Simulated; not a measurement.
## Bands, cutoff and cost in G0W0 for SnSeS (1T monolayer)

Wanted: a G0W0 gap for SnSeS (1T monolayer) that is converged in bands and cutoff, or an estimate of the limit.

Program: an electronic-structure code. Level of theory: G0W0 on PBE, plane waves, PAW; PAW set soft_1. Results are calculated unless marked as measured.

### 1. The starting structure

The cell holds 3 atoms: 1 Sn, 1 S and 1 Se. Cell: a = 3.748 Å, b = 3.748 Å, c = 29.400 Å, α = 90.0°, β = 90.0°, γ = 120.0°. Vacuum lies along c.

The structure was relaxed with PBE-D3(BJ). The runs that relaxed it are not among those shown. The Coulomb interaction is cut off across the vacuum.

### 2. 213 empty bands, screening to 41 eV

G0W0 replaces the xc potential by the self-energy, built once from these orbitals. Only a window of levels is corrected, while the sums run over the empty bands that the input names. This step takes PAW set soft_1 files.

The input, input.yaml:

```yaml
crystal:
  lattice:
    - [3.7481287437, 0.0, 0.0]
    - [-1.8740643718, 3.2459747087, 0.0]
    - [0.0, 0.0, 29.4]
  atoms:
    - { symbol: Sn, position: [0.0, 0.0, 0.5026622062] }
    - { symbol: S, position: [0.3333333333, 0.6666666667, 0.5523845853] }
    - { symbol: Se, position: [0.6666666667, 0.3333333333, 0.4476154147] }
  periodic: [true, true, false]
kpoints:
  mp_grid: { grid: [6, 6, 1] }
hamiltonian:
  xc: pbe
  pseudopotentials: { kind: paw, paw: { folder: soft_1 } }
scf:
  occupations: { method: fixed }
gw:
  n_empty_bands: 213
  ecut_chi: 41
  qp_bands: [v2, c2]
  qp_kpoints: band_edges
  screening: { model: contour_deformation }
```

On the command line:

```console
$ dft run input.yaml --threads 4 --pin off --max-ram 17510MiB --backend cpu --events-out ev --progress --plain --runs-dir out
```

Numbers of over 12 decimals in the logs are rounded to 6 here.

Output:

```text
Engine: dft, aarch64-unknown-linux-gnu
Pseudopotentials: kind: paw
Pseudopotential: Sn, paw, valence charge 14, recommended cutoff 420 eV (normal), soft_1/Sn.paw
Pseudopotential: S, paw, valence charge 6, recommended cutoff 420 eV (normal), soft_1/S.paw
Pseudopotential: Se, paw, valence charge 16, recommended cutoff 420 eV (normal), soft_1/Se.paw
Functional definition: PBE
  parameter kappa = 0.804
  parameter beta = 0.066725
  exchange = pbe_x(kappa = kappa, mu = beta*pi^2/3)
  correlation = pbe_c(beta = beta)
Crystal: 3 atoms, lattice volume = 357.690 Å³
Basis set: ecut = 420 eV, 7023 PW (Γ)
Bands: 22, of which v1, the nominal top of the filled ones, is band 18 counted from 1 (17 counted from 0)
Symmetry: 6 space group operations
Space group: P3m1 (ITA 156), of the structure as read, at distance tolerance 7.1e-5 Å
k-points: 7 of 36 (time reversal used)
Non-local potential: Sn, projectors of the file, l = 0: 2, l = 1: 2, l = 2: 2, l = 3: 1
Non-local potential: S, projectors of the file, l = 0: 2, l = 1: 2, l = 2: 1
Non-local potential: Se, projectors of the file, l = 0: 2, l = 1: 2, l = 2: 3, l = 3: 1
PAW form: soft (Blöchl's): semilocal exchange-correlation on the pseudo side does not see the compensation charge
PAW one-centre angular grid: Sn, 590 points (default); XC on 64 Gauss nodes
PAW one-centre angular grid: S, 110 points (default); XC on 64 Gauss nodes
PAW one-centre angular grid: Se, 590 points (default); XC on 64 Gauss nodes
Initial density: superposition of atomic densities (neutral atoms: chi_scale 0, normalization atom)
Initial wavefunctions: pseudopotential atomic-orbital guess
Functional: x = pbe(κ = 0.804, μ = 0.219515), c = pbe(β = 0.066725)
SCF iter   1: F=—  HF=-12396.870534 eV  |F-HF|=—  |Δ(HF+E_count)|=         —  Δρ=1.60e-2  dr2=1.50e0  ethr=3.10e-3  ⟨swp⟩=7.9  Hψ=814  notcnv=0  defer=13
preconditioner: auto → none  [insulator: Δε(μ)=1.190 eV  Ē_g=15.374 eV  n_scr=16 (ndim 8)  ℏωp=10.0 eV  f_vac=0.763  ε∞_Penn≈1.4]
SCF iter   2: F=—  HF=-12396.610351 eV  |F-HF|=—  |Δ(HF+E_count)|=   2.60e-1  Δρ=9.01e-3  dr2=1.11e0  ethr=3.10e-3  ⟨swp⟩=5.0  Hψ=419  notcnv=0  defer=12
SCF iter   3: F=—  HF=-12396.705922 eV  |F-HF|=—  |Δ(HF+E_count)|=   9.56e-2  Δρ=8.05e-3  dr2=2.28e0  ethr=3.07e-3  ⟨swp⟩=5.4  Hψ=318  notcnv=0  defer=13
SCF iter   4: F=—  HF=-12396.470830 eV  |F-HF|=—  |Δ(HF+E_count)|=   2.35e-1  Δρ=3.76e-3  dr2=7.12e-2  ethr=3.07e-3  ⟨swp⟩=4.4  Hψ=270  notcnv=0  defer=13
SCF iter   5: F=—  HF=-12396.461652 eV  |F-HF|=—  |Δ(HF+E_count)|=   9.18e-3  Δρ=1.78e-3  dr2=7.31e-3  ethr=1.98e-4  ⟨swp⟩=4.4  Hψ=292  notcnv=0  defer=14
SCF iter   6: F=—  HF=-12396.462276 eV  |F-HF|=—  |Δ(HF+E_count)|=   6.24e-4  Δρ=3.09e-4  dr2=2.35e-4  ethr=2.03e-5  ⟨swp⟩=3.6  Hψ=264  notcnv=0  defer=14
SCF iter   7: F=—  HF=-12396.462338 eV  |F-HF|=—  |Δ(HF+E_count)|=   6.19e-5  Δρ=6.58e-5  dr2=1.66e-5  ethr=6.52e-7  ⟨swp⟩=3.9  Hψ=354  notcnv=0  defer=14
SCF iter   8: F=—  HF=-12396.462342 eV  |F-HF|=—  |Δ(HF+E_count)|=   3.83e-6  Δρ=2.08e-5  dr2=1.02e-6  ethr=4.60e-8  ⟨swp⟩=3.4  Hψ=313  notcnv=0  defer=14
SCF iter   9: F=—  HF=-12396.462343 eV  |F-HF|=—  |Δ(HF+E_count)|=   8.03e-7  Δρ=6.10e-6  dr2=1.01e-7  ethr=2.84e-9  ⟨swp⟩=3.1  Hψ=306  notcnv=0  defer=14
SCF iter  10: F=-12396.462343 eV  HF=-12396.462343 eV  |F-HF|=4.07e-9  |Δ(HF+E_count)|=   3.99e-8  Δρ=1.13e-6  dr2=7.78e-9  ethr=2.78e-10  ⟨swp⟩=15.7  Hψ=904  notcnv=0
SCF 1 converged in 10 iterations: F = -12396.462343 eV  dr2 = 7.78e-9
  greatest PAW one-centre occupation: 1.000 electrons in one spin orbital (limit 2), on the Se atom at site 2 (counted from 0), in its partial waves of l = 2
NSCF: frozen V_eff on 7 k-points
G₀W₀ screening: q 1/7
[... further progress lines ...]
SCF converged after 10 iterations
Free energy (F): -12396.462343 eV
Harris-Foulkes:  -12396.462343 eV  (|F-HF|=4.07e-9)
Internal energy: -12396.462343 eV  (E = F + TS)
E sigma→0 (E₀):  -12396.462343 eV
Fermi energy:    -6.152149 eV
--- Per-component energies (eV) ---
  E_band       = -979.523490
  E_kinetic    = 383.867968
  E_local      = -60991.581341  (includes V_loc(G=0)·N_el)
  E_nonlocal   = -174.819854
  E_hartree    = 30289.704692
  E_xc         = -298.572840
  E_vxc        = -251.758116  (∫ρ·V_xc dr)
  E_paw        = -7110.344838  (= ΣΔE_a)
  E_vpaw       = -524.637580  (= ΣTr[D̂ρ^β])
  E_aug_tail   = -0.000080  (compensation charges beyond the density's cutoff)
  E_ewald      = 25505.283951
  E_smearing   = -0.000000  (= −TS)
  E_closure    = 0.000000  (closes the sum)
  Σ components = -12396.462343   (vs F -12396.462343, Δ=0.00e0)
--- Band table (eV; the first three rows and the last of 7) ---
  k-point 0: bands = [... 14 lower, -7.0841, -7.0841, -6.1521, -6.1521, -4.4241, -2.8354, -1.3237, -1.3237]
  k-point 1: bands = [... 14 lower, -7.5874, -7.4506, -7.2030, -6.2309, -3.8195, -2.0925, -1.0540, -0.7684]
  k-point 2: bands = [... 14 lower, -8.4899, -8.3126, -7.0000, -6.4735, -4.6924, -1.8209, -0.5639, -0.2086]
  k-point 6: bands = [... 14 lower, -9.8217, -9.5444, -7.1866, -7.0375, -4.1596, -0.7465, -0.6381, 0.6052]
--- G₀W₀: contour deformation, 7 samples at zero and on the imaginary axis and 3 off it, 36 q-points, 213 empty bands' worth ---
  eigenvalues of the whole cell's RPA ε∞ on this k-mesh (on a slab, of 1 + 4πα/V) = 1.1646, 2.9686, 2.9686; static W/v taken at q = 0 is 0.538302
  bands read: the sum over 231 bands ends inside a degenerate multiplet in 1 slot, whose members it reads at an even weight; the widest, k=0: bands 231 to 232 (counted from 1) at 1/2 each
  gw.qp_kpoints: band_edges: 5 of 7 stored k-points solved, in 1 pass; an edge of the gap read off the rows below is read off those points alone
    valence top: of the k-points left out ik 4 came nearest to being solved in a further pass, in band 18 (counted from 1, as in the quasiparticle table): it holds the edge there only if its correction is more favourable than any solved in that band by at least 0.580 eV; those differ by 0.130 eV
    conduction bottom: of the k-points left out ik 5 came nearest to being solved in a further pass, in band 19 (counted from 1, as in the quasiparticle table): it holds the edge there only if its correction is more favourable than any solved in that band by at least 0.872 eV; those differ by 0.154 eV
    ik  band        ε_KS         Σx   Σc(E_QP)       V_xc       Z   E_QP_lin       E_QP  E_QP is
     0    17     -6.1521   -17.6267     1.8353   -15.5570  0.7303    -6.3884    -6.3866  root
     0    18     -6.1521   -17.6267     1.8353   -15.5570  0.7303    -6.3884    -6.3866  root
     0    19     -4.4241   -11.0856    -2.6621   -14.6204  0.7616    -3.5279    -3.5514  root
     0    20     -2.8354    -8.1679    -3.4552   -12.3822  0.7711    -2.0569    -2.0762  root
     1    17     -7.2030   -16.8989     2.4755   -14.0236  0.7056    -7.6107    -7.6026  root
     1    18     -6.2309   -17.6654     1.8860   -15.5471  0.7273    -6.4649    -6.4632  root
     1    19     -3.8195   -11.7211    -2.8759   -15.5789  0.7422    -2.7949    -2.8375  root
     1    20     -2.0925    -7.7547    -3.4844   -12.0035  0.7674    -1.3134    -1.3281  root
     2    17     -7.0000   -17.3388     2.4417   -14.5230  0.7096    -7.3803    -7.3740  root
     2    18     -6.4735   -17.6462     1.9978   -15.3877  0.7216    -6.7366    -6.7342  root
     2    19     -4.6924   -10.7058    -2.7211   -14.3062  0.7512    -3.7847    -3.8131  root
     2    20     -1.8209    -7.8097    -3.5512   -12.1402  0.7618    -1.0275    -1.0415  root
     3    17     -6.9797   -17.3413     2.3746   -14.5962  0.7089    -7.3560    -7.3501  root
     3    18     -6.5977   -17.6408     2.0526   -15.3143  0.7182    -6.8746    -6.8716  root
     3    19     -5.2160   -10.6489    -2.5246   -14.0012  0.7537    -4.3643    -4.3884  root
     3    20     -1.9293    -7.6562    -3.5609   -11.9790  0.7754    -1.1425    -1.1674  root
     6    17     -7.1866   -17.3294     2.5166   -14.4597  0.6992    -7.5460    -7.5396  root
     6    18     -7.0375   -17.1856     2.2643   -14.5594  0.7111    -7.4053    -7.3993  root
     6    19     -4.1596   -11.1236    -2.8651   -14.9430  0.7383    -3.1656    -3.2054  root
     6    20     -0.7465    -7.8390    -3.7622   -12.4278  0.7566     0.1160     0.0801  root
```

Elapsed: 67 s, on 4 threads of Arm Neoverse V1, shared host; peak memory 2.1 GiB.

Numbers from this step:

| Item | Value |
| --- | --- |
| bands summed | 231 |
| plane waves in the screening matrix | 181 |
| q-points in the mesh | 36 |
| G0W0 gap on the mesh | 1.998 eV |
| k of the valence top | 0, 0, 0 |
| k of the conduction bottom | 0, -0.5, 0 |
| starting gap on the mesh | 0.9362 eV |
| Z at the valence top | 0.7303 |
| Z at the conduction bottom | 0.7537 |
| least direct G0W0 gap on the computed points | 2.483 eV |

The gap on the mesh goes from 0.94 eV to 2.00 eV, a correction of +1.06 eV. Between the two edge states, bare exchange in place of the xc potential would open the gap by 5.42 eV, and correlation takes back 4.36 eV.

### 3. 527 empty bands, screening to 75 eV

Another rung: the empty bands reach about as high as the screening cutoff, so the two stay in balance.

Changes to input.yaml since step 2:

```diff
@@ -17,5 +17,6 @@
   occupations: { method: fixed }
+  convergence: { dr2_threshold: 1.0e-10 }
 gw:
-  n_empty_bands: 213
-  ecut_chi: 41
+  n_empty_bands: 527
+  ecut_chi: 75.0
   qp_bands: [v2, c2]
```

Output:

```text
[...]
Crystal: 3 atoms, lattice volume = 357.690 Å³
Basis set: ecut = 420 eV, 7023 PW (Γ)
Bands: 22, of which v1, the nominal top of the filled ones, is band 18 counted from 1 (17 counted from 0)
Symmetry: 6 space group operations
[...]
k-points: 7 of 36 (time reversal used)
[...]
SCF iter   1: F=—  HF=-12396.870534 eV  |F-HF|=—  |Δ(HF+E_count)|=         —  Δρ=1.60e-2  dr2=1.50e0  ethr=3.10e-3  ⟨swp⟩=7.9  Hψ=814  notcnv=0  defer=13
[...]
SCF iter  14: F=-12396.462343 eV  HF=-12396.462343 eV  |F-HF|=7.28e-11  |Δ(HF+E_count)|=  2.18e-11  Δρ=3.65e-8  dr2=3.77e-11  ethr=1.00e-12  ⟨swp⟩=2.6  Hψ=418  notcnv=0
SCF 1 converged in 14 iterations: F = -12396.462343 eV  dr2 = 3.77e-11
[...]
NSCF: frozen V_eff on 7 k-points
G₀W₀ screening: q 1/7
[... further progress lines ...]
SCF converged after 14 iterations
Free energy (F): -12396.462343 eV
[...]
Internal energy: -12396.462343 eV  (E = F + TS)
E sigma→0 (E₀):  -12396.462343 eV
Fermi energy:    -6.152153 eV
[...]
--- Band table (eV; the first three rows and the last of 7) ---
  k-point 0: bands = [... 14 lower, -7.0841, -7.0841, -6.1522, -6.1522, -4.4241, -2.8354, -1.3237, -1.3237]
  k-point 1: bands = [... 14 lower, -7.5874, -7.4507, -7.2030, -6.2309, -3.8195, -2.0925, -1.0540, -0.7684]
  k-point 2: bands = [... 14 lower, -8.4899, -8.3126, -7.0000, -6.4735, -4.6924, -1.8209, -0.5639, -0.2086]
  k-point 6: bands = [... 14 lower, -9.8217, -9.5445, -7.1866, -7.0375, -4.1596, -0.7465, -0.6381, 0.6052]
[...]
0    17     -6.1522   -17.6267     1.5391   -15.5570  0.7242    -6.6930    -6.6828  root
     0    18     -6.1522   -17.6267     1.5391   -15.5570  0.7242    -6.6930    -6.6828  root
     0    19     -4.4241   -11.0856    -2.9241   -14.6204  0.7567    -3.8057    -3.8134  root
     0    20     -2.8354    -8.1679    -3.6669   -12.3822  0.7697    -2.2788    -2.2880  root
     1    17     -7.2030   -16.8989     2.2384   -14.0236  0.7014    -7.8618    -7.8399  root
     1    18     -6.2309   -17.6654     1.5976   -15.5471  0.7209    -6.7614    -6.7516  root
     1    19     -3.8195   -11.7210    -3.1771   -15.5789  0.7372    -3.1210    -3.1387  root
     1    20     -2.0925    -7.7547    -3.7044   -12.0035  0.7671    -1.5420    -1.5482  root
[...]
6    17     -7.1866   -17.3294     2.2787   -14.4597  0.6937    -7.7950    -7.7776  root
     6    18     -7.0375   -17.1856     2.0202   -14.5594  0.7062    -7.6640    -7.6436  root
     6    19     -4.1596   -11.1236    -3.1506   -14.9430  0.7336    -3.4747    -3.4909  root
     6    20     -0.7465    -7.8389    -3.9966   -12.4278  0.7522    -0.1374    -0.1542  root
```

Wall time 6.6 min (4 threads); peak memory 5.8 GiB.

This step gave:

| Quantity | Value |
| --- | --- |
| bands summed | 545 |
| plane waves in the screening matrix | 551 |
| q-points in the mesh | 36 |
| G0W0 gap on the mesh | 2.032 eV |
| k of the valence top | 0, 0, 0 |
| k of the conduction bottom | 0, -0.5, 0 |
| starting gap on the mesh | 0.9362 eV |
| Z at the valence top | 0.7242 |
| Z at the conduction bottom | 0.7497 |
| least direct G0W0 gap on the computed points | 2.486 eV |

Against the run with 6×6×1 mesh, 213 empty bands, screening to 41 eV, PAW set soft_1 files, the gap moves by +0.03 eV.

### 4. Side by side

Times are wall times on 4 threads of Arm Neoverse V1, shared host, good to a factor of about two.

```
 mesh           files            frequency  bands summed  cutoff (eV)  start (eV)  G0W0 (eV)     time  host memory (GiB)
6×6×1  PAW set soft_1  contour deformation           231           41       0.936      1.998     67 s                2.1
6×6×1  PAW set soft_1  contour deformation           545           75       0.936      2.032  6.6 min                5.8
```

How the two edges are built up, in eV (the quasiparticle level is the starting level plus Σx plus Σc less Vxc):

```
      run               edge  start      Σx     Σc     Vxc     Z     QP
231 bands        valence top  -6.15  -17.63   1.84  -15.56  0.73  -6.39
231 bands  conduction bottom  -5.22  -10.65  -2.52  -14.00  0.75  -4.39
545 bands        valence top  -6.15  -17.63   1.54  -15.56  0.72  -6.68
545 bands  conduction bottom  -5.22  -10.65  -2.79  -14.00  0.75  -4.65
```

### 5. Summary of results

- 231 bands, 41 eV: 1.998 eV
- 545 bands, 75 eV: 2.032 eV
- estimated limit in bands and cutoff: 2.06 eV
- mesh and start: 6×6×1, PBE

A line in one over the bands through the two rungs gives 2.06 eV, +0.02 eV from the top rung; with two points alone it is an unchecked estimate. The rungs stand 0.06 eV (231 bands) and 0.02 eV (545 bands) from it. From 231 to 545 bands the gap moves by +0.03 eV while the time grows 5.9-fold. Σc changes by −0.30 eV at the valence top and −0.26 eV at the conduction bottom, so the levels themselves move more than the gap between them. The mesh in the plane is coarse for a sheet; gap and any exciton binding can still move on denser ones. The many-body steps are scalar-relativistic: spin-orbit coupling is not in them.

[Paths, hosts, dates, memory and timing lines, banners, echoed tables and standing remarks are left out of the program output.]

[Logs are printed without paths, hosts, clocks, repeated set-up lines and the standing remarks that a program may print on its own settings, such as how far it seeks lower states.]

[Runs of the session that timed out or met a known fault of the program may be left out.]

[Cells called generated may have been cut or substituted from an entry of the Crystallography Open Database or the Materials Project.]

[Hosts, paths, dates, database ids (printed as entryN), source tags and the programs' standing remarks are cut or masked in the printed files.]
